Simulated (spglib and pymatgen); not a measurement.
Re$_{2}$Hg$_{5}$O$_{10}$: one structure

Space group P2₁/c (No. 14); a = 6.5253 Å, b = 11.6882 Å, c = 8.0718 Å, α = 90.00°, β = 99.02°, γ = 90.00°

| atom | site | symmetry | x | y | z |
|---|---|---|---|---|---|
| Re | 4e | 1 | 0.6116 | 0.1552 | 0.0226 |
| Hg | 4e | 1 | 0.0039 | 0.9114 | 0.3081 |
| Hg | 4e | 1 | 0.1222 | 0.2183 | 0.3286 |
| Hg | 2d | -1 | 0.5000 | 0.0000 | 0.5000 |
| O | 4e | 1 | 0.3957 | 0.1756 | 0.1213 |
| O | 4e | 1 | 0.1946 | 0.0507 | 0.4398 |
| O | 4e | 1 | 0.3050 | 0.7102 | 0.0331 |
| O | 4e | 1 | 0.5435 | 0.4254 | 0.3410 |
| O | 4e | 1 | 0.8168 | 0.0904 | 0.1551 |

Question: Which reflections appear in the electron diffraction pattern down [110]?

Answer: one of each Friedel pair, out to 0.53 1/Å (kinematic intensities, thin crystal, no double diffraction; above 0.5 % of the strongest):

| hkl | g (1/Å) | d (Å) | I (%) |
|---|---|---|---|
| 1 -1 -1 | 0.203 | 4.937 | 7.7 |
| 1 -1 1 | 0.231 | 4.334 | 16 |
| 002 | 0.251 | 3.986 | 6.8 |
| 1 -1 -2 | 0.287 | 3.489 | 13 |
| 1 -1 2 | 0.326 | 3.064 | 76 |
| 2 -2 0 | 0.354 | 2.822 | 28 |
| 2 -2 -1 | 0.359 | 2.783 | 82 |
| 2 -2 1 | 0.392 | 2.552 | 12 |
| 1 -1 -3 | 0.393 | 2.542 | 42 |
| 2 -2 -2 | 0.405 | 2.468 | 19 |
| 1 -1 3 | 0.437 | 2.286 | 40 |
| 2 -2 2 | 0.461 | 2.167 | 6.4 |
| 2 -2 -3 | 0.480 | 2.083 | 20 |
| 004 | 0.502 | 1.993 | 11 |
| 1 -1 -4 | 0.509 | 1.966 | 7.2 |
| 3 -3 -1 | 0.529 | 1.890 | 2.9 |

Structure: Materials Project mp-555759, relaxed with DFT. By spglib and pymatgen, symprec 0.01 Å.
